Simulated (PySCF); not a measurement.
Gas-phase reaction: 2 GaH₃ + 3 C₂H₄ = 2 Ga(CH₃)₃

Computed with PySCF and rigid-rotor harmonic-oscillator thermochemistry at 1 bar. † marks an energy on the PBE0/def2-TZVP geometry and frequencies. All species are closed-shell singlets. B3LYP is the form with VWN-RPA correlation. Ga: all electrons, no relativistic terms. Methyl groups turn as free rotors in Ga(CH₃)₃. GaH₃: computed as isolated molecules; such fragments, hydroxides, amides, oligomers or adducts are transient or little studied in the gas. The harmonic model lacks anharmonicity and excited electronic states, which grow with temperature; levels with a mode under 35 cm⁻¹ are left out.

```tsv
level	ΔE electronic, kJ	ΔH°(298 K), kJ	ΔS°(298 K), J/K	ΔG°(2500 K), kJ
B3LYP/def2-TZVP†	-463	-415	-381	503
BLYP/def2-TZVP†	-428	-380	-381	538
M06-2X/def2-TZVP†	-560	-512	-381	406
PBE/def2-TZVP†	-524	-476	-381	442
PBE0/def2-QZVP†	-547	-499	-381	418
r2SCAN/def2-TZVP†	-544	-496	-381	421
LDA/def2-TZVP†	-626	-578	-381	340
ωB97M-V/def2-TZVP†	-524	-476	-381	442
```
ΔH° is lowest at LDA/def2-TZVP† and highest at BLYP/def2-TZVP†. No reference value is set beside these.
